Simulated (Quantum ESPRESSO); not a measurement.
**Input and output of a self-consistent single point for TaSbO4 (P1, 24 atoms in the cell) (Quantum ESPRESSO)**

Method: PBEsol, GBRV 1.5 ultrasoft (PBESOL) pseudopotentials (plane waves; Quantum ESPRESSO).

Input:

```fortran
&control
 calculation = 'scf'
 outdir = './tmp/'
 pseudo_dir = './'
 tprnfor = .true.
 tstress = .true.
/
&system
 ibrav = 0
 nat = 24
 ntyp = 3
 ecutwfc = 40
 ecutrho = 320
 occupations = 'fixed'
 nbnd = 108
/
&electrons
 conv_thr = 1.0d-9
/
ATOMIC_SPECIES
Ta   180.9479  ta_pbesol_v1.uspp.F.UPF
Sb   121.7600  sb_pbesol_v1.4.uspp.F.UPF
O     15.9990  o_pbesol_v1.2.uspp.F.UPF
ATOMIC_POSITIONS crystal
Ta    0.62665800    0.25285700    0.24324100
Ta    0.37907400    0.74777400    0.74222100
Ta    0.87105600    0.74846600    0.24330700
Ta    0.12285800    0.24759600    0.75123900
Sb    0.24246300    0.00097800    0.19035200
Sb    0.75022800   -0.00080700    0.79446500
Sb    0.24916800    0.49913100    0.30284800
Sb    0.74733200    0.50020400    0.70196200
O     0.58397700    0.09422000    0.08023000
O     0.42211900    0.90810900    0.91990800
O     0.92347900    0.90478800    0.08346100
O     0.07629500    0.09295700    0.92045900
O     0.57774200    0.40681200    0.41860200
O     0.42036200    0.59621400    0.58394300
O     0.91502900    0.59586500    0.41662400
O     0.08657600    0.40452300    0.58333300
O     0.34459300    0.19833800    0.49282100
O     0.65818800    0.80084200    0.50755400
O     0.15706100    0.80119600    0.49801900
O     0.84397600    0.19988600    0.51234300
O     0.35306900    0.30359000    0.01237300
O     0.65151600    0.69952500    0.99877500
O     0.15271300    0.69385000    0.00335800
O     0.84447000    0.30308300    0.99856200
K_POINTS automatic
3 2 3  0 0 0
CELL_PARAMETERS angstrom
   5.55312000     0.00000000     0.00000000
   0.00000000    11.86571000     0.00000000
   0.00000000     0.00000000     4.97034000
```

Output, abridged:

```
     G-vector sticks info
     --------------------
     sticks:   dense  smooth     PW     G-vecs:    dense   smooth      PW
     Sum        5985    2989    829               213753    75537   10943

     bravais-lattice index     =            0
     lattice parameter (alat)  =      10.4939  a.u.
     unit-cell volume          =    2210.1080 (a.u.)^3
     number of atoms/cell      =           24
     number of atomic types    =            3
     number of electrons       =       208.00
     number of Kohn-Sham states=          108
     kinetic-energy cutoff     =      40.0000  Ry
     charge density cutoff     =     320.0000  Ry
     scf convergence threshold =      1.0E-09
     mixing beta               =       0.7000
     number of iterations used =            8  plain     mixing
     Exchange-correlation= SLA  PW   PSX  PSC
                           (   1   4  10   8   0   0   0)

     crystal axes: (cart. coord. in units of alat)
               a(1) = (   1.000000   0.000000   0.000000 )
               a(2) = (   0.000000   2.136765   0.000000 )
               a(3) = (   0.000000   0.000000   0.895054 )

     reciprocal axes: (cart. coord. in units 2 pi/alat)
               b(1) = (  1.000000  0.000000  0.000000 )
               b(2) = (  0.000000  0.467997  0.000000 )
               b(3) = (  0.000000  0.000000  1.117252 )

     ./ta_pbesol_v1.uspp.F.UPF
     Pseudo is Ultrasoft + core correction, Zval = 13.0
     Using radial grid of  921 points,  7 beta functions with:
     Q(r) pseudized with  6 coefficients,  rinner =    1.300   1.300   1.300
                                                       1.300   1.300   1.300
                                                       1.300

     ./sb_pbesol_v1.4.uspp.F.UPF
     Pseudo is Ultrasoft + core correction, Zval = 15.0
     Using radial grid of  891 points,  6 beta functions with:
   [... lines left out ...]
        24        O      tau(  24) = (   0.8444700   0.6476170   0.8937665  )

     number of k points=    10
                       cart. coord. in units 2pi/alat
        k(    1) = (   0.0000000   0.0000000   0.0000000), wk =   0.1111111
        k(    2) = (   0.0000000   0.0000000   0.3724172), wk =   0.2222222
        k(    3) = (   0.0000000  -0.2339986   0.0000000), wk =   0.1111111
        k(    4) = (   0.0000000  -0.2339986   0.3724172), wk =   0.2222222
        k(    5) = (   0.3333333   0.0000000   0.0000000), wk =   0.2222222
        k(    6) = (   0.3333333   0.0000000   0.3724172), wk =   0.2222222
        k(    7) = (   0.3333333  -0.2339986   0.0000000), wk =   0.2222222
        k(    8) = (   0.3333333  -0.2339986   0.3724172), wk =   0.2222222
        k(    9) = (  -0.3333333   0.0000000   0.3724172), wk =   0.2222222
        k(   10) = (  -0.3333333   0.2339986   0.3724172), wk =   0.2222222

     Dense  grid:   213753 G-vectors     FFT dimensions: (  60, 128,  54)

     Smooth grid:    75537 G-vectors     FFT dimensions: (  45,  96,  40)

     Initial potential from superposition of free atoms

     starting charge     203.9959, renormalised to     208.0000

     negative rho (up, down):  3.828E-01 0.000E+00
     Self-consistent Calculation

     iteration #  1     ecut=    40.00 Ry     beta= 0.70
     Davidson diagonalization with overlap
     ethr =  1.00E-02,  avg # of iterations =  2.0

     negative rho (up, down):  3.850E-01 0.000E+00

     total energy              =   -1819.00771043 Ry
     estimated scf accuracy    <       7.34913083 Ry

     iteration #  2     ecut=    40.00 Ry     beta= 0.70
     Davidson diagonalization with overlap
     ethr =  3.53E-03,  avg # of iterations =  6.0

     negative rho (up, down):  3.885E-01 0.000E+00

     total energy              =   -1818.20167844 Ry
     estimated scf accuracy    <      21.08069347 Ry

     iteration #  3     ecut=    40.00 Ry     beta= 0.70
     Davidson diagonalization with overlap
     ethr =  3.53E-03,  avg # of iterations =  3.0

     negative rho (up, down):  3.887E-01 0.000E+00

     total energy              =   -1822.62476964 Ry
     estimated scf accuracy    <       0.47371686 Ry

   [... 13 blocks of this kind left out ...]

     iteration # 17     ecut=    40.00 Ry     beta= 0.70
     Davidson diagonalization with overlap
     ethr =  2.41E-12,  avg # of iterations =  4.3

     negative rho (up, down):  3.927E-01 0.000E+00

     total energy              =   -1822.67842570 Ry
     estimated scf accuracy    <          2.1E-09 Ry

     iteration # 18     ecut=    40.00 Ry     beta= 0.70
     Davidson diagonalization with overlap
     ethr =  1.03E-12,  avg # of iterations =  1.5

     negative rho (up, down):  3.927E-01 0.000E+00
     End of self-consistent calculation

          k = 0.0000 0.0000 0.0000 (  9443 PWs)   bands (ev):

   -59.1137 -58.8939 -58.8418 -58.8379 -25.7280 -25.7155 -25.6689 -25.5897
   -25.5619 -25.5026 -25.4996 -25.4892 -25.4682 -25.4568 -25.4212 -25.3508
   -19.8871 -19.8476 -19.8441 -19.7842 -19.7608 -19.7296 -19.7229 -19.7144
   -19.6589 -19.6444 -19.6233 -19.6139 -19.6032 -19.5509 -19.5043 -19.4865
   -19.4527 -19.4344 -19.3529 -19.3120 -10.4440 -10.0777  -9.3035  -9.0395
    -8.8466  -8.7181  -8.6168  -8.5711  -8.4080  -8.3587  -8.2665  -8.0752
    -7.3289  -7.2439  -7.2290  -7.1296  -0.6253  -0.5025   0.5268   1.5303
     2.4096   2.6850   2.8001   3.0048   3.0618   3.1792   3.3749   3.6193
     3.7718   3.8417   3.9541   4.3927   4.4542   4.5473   4.5869   4.6290
     4.7687   5.2634   5.3676   5.4598   5.6394   5.8274   5.8503   5.9823
     6.1351   6.2674   6.3315   6.4052   6.4535   6.5079   6.5799   6.6154
     6.7313   6.8237   6.9175   6.9587   7.0346   7.2824   7.3159   7.3751
     7.5402   7.6614   7.7356   8.0230   8.3300   8.3516   8.5121   8.6988
    11.6570  11.7385  11.9389  12.1526

          k = 0.0000 0.0000 0.3724 (  9427 PWs)   bands (ev):

   -59.1137 -58.8939 -58.8413 -58.8384 -25.7194 -25.6976 -25.6508 -25.5868
   -25.5598 -25.5078 -25.4979 -25.4797 -25.4725 -25.4562 -25.4481 -25.3843
   -19.8867 -19.8474 -19.8434 -19.7827 -19.7609 -19.7289 -19.7238 -19.7158
   -19.6586 -19.6455 -19.6230 -19.6136 -19.6028 -19.5498 -19.5037 -19.4869
   -19.4540 -19.4348 -19.3538 -19.3117 -10.3314 -10.1457  -9.1360  -9.0109
    -8.6900  -8.5678  -8.5473  -8.4424  -8.3855  -8.1521  -8.1355  -8.0601
    -7.7076  -7.5879  -7.5724  -7.4591  -0.7674  -0.6497   0.7585   1.3309
     2.5712   2.7861   2.9848   3.2723   3.5629   3.5979   3.6925   3.7881
     3.9773   4.0981   4.1415   4.2140   4.4215   4.4743   4.6045   4.6560
     4.9701   5.0470   5.1536   5.3401   5.3805   5.5202   5.5881   5.7780
     5.8620   6.0168   6.1003   6.2135   6.3484   6.3755   6.4259   6.5649
     6.6075   6.8441   7.0075   7.1635   7.2009   7.2894   7.3732   7.5063
     7.5958   7.6250   7.7243   7.9169   7.9777   8.1792   8.2886   8.6502
   [... lines left out ...]
     highest occupied, lowest unoccupied level (ev):     8.7187   11.6570
!    total energy              =   -1822.67842570 Ry
   [... lines left out ...]
     atom   13 type  3   force =     0.00571285   -0.00705440   -0.00186674
     atom   14 type  3   force =     0.00673173   -0.01394771   -0.00226719
     atom   15 type  3   force =     0.00565977   -0.01147021    0.00538975
     atom   16 type  3   force =    -0.01919868   -0.00957461    0.02067960
     atom   17 type  3   force =    -0.00244525    0.00431329    0.00858786
     atom   18 type  3   force =    -0.01724349    0.00788041    0.02403212
     atom   19 type  3   force =    -0.02234111    0.00492167   -0.02866107
     atom   20 type  3   force =     0.01433481    0.00065038    0.01772537
     atom   21 type  3   force =    -0.02936285   -0.00330244   -0.01630239
     atom   22 type  3   force =    -0.03502043   -0.02544917   -0.04216800
     atom   23 type  3   force =    -0.00176626    0.01037316    0.00984984
     atom   24 type  3   force =     0.05813607    0.02345581   -0.04960681

     Total force =     0.214548     Total SCF correction =     0.000075

     negative rho (up, down):  3.927E-01 0.000E+00
          total   stress  (Ry/bohr**3)                   (kbar)     P=        8.58
   0.00012497  -0.00000871   0.00006239           18.38       -1.28        9.18
  -0.00000871  -0.00003585  -0.00004323           -1.28       -5.27       -6.36
   0.00006239  -0.00004323   0.00008577            9.18       -6.36       12.62

   JOB DONE.
```

The run converged in 18 iterations.

The starting cell comes from a database of computed structures (which also holds hypothetical and non-ambient phases and stackings), without a prior relaxation at this level. Its atoms were displaced at random from the sites of space group no. 52. Spin-orbit coupling is off. Forces in this geometry exceed 1 eV/Å.

Cost on one core of a shared machine: roughly 20 min.
